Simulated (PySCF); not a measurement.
Gas-phase reaction: ZnBr₂ + 4 F ⇌ ZnF₂ + 2 BrF

Energies from PySCF, thermal terms from the rigid-rotor harmonic-oscillator model, ideal gas at 1 bar. † marks an energy on the PBE0/def2-TZVP geometry and frequencies; other levels use their own. CCSD(T) freezes the core. 6-31G* has spherical d functions here. Open shells (unrestricted): F (multiplicity 2, electronic degeneracy 6); the rest are closed-shell singlets. Spin-orbit splitting is ignored; it lowers the true energy and changes the entropy of F. B3LYP is the form with VWN-RPA correlation. Br, Zn: all electrons, no relativistic terms. CCSD(T) isn't extrapolated to the basis-set limit; its ΔH°(298 K) is -580.5 kJ in def2-SVP and -697.2 kJ in def2-TZVPP. The harmonic model lacks anharmonicity and excited electronic states, which grow with temperature; levels with a mode under 35 cm⁻¹ are left out. Soft modes under 120 cm⁻¹ make the harmonic entropy rough for ZnBr₂.

ΔH° and ΔS° at 298 K: B3LYP/6-31G* -751 kJ, -234 J/K; CCSD(T)/def2-TZVPP† -697 kJ, -232 J/K; HF/6-31G* -133 kJ, -234 J/K.

### Question
With the heat capacities included, give log10 K (1 bar) at 500, 1200, 1600, 1800, 2500 K from B3LYP/6-31G*, CCSD(T)/def2-TZVPP†, HF/6-31G*.

### Answer
```tsv
T (K)	B3LYP/6-31G*	CCSD(T)/def2-TZVPP†	HF/6-31G*
500	66.1	60.6	1.6
1200	19.9	17.7	-7.0
1600	11.6	9.9	-8.7
1800	8.8	7.3	-9.2
2500	2.5	1.5	-10.5
```
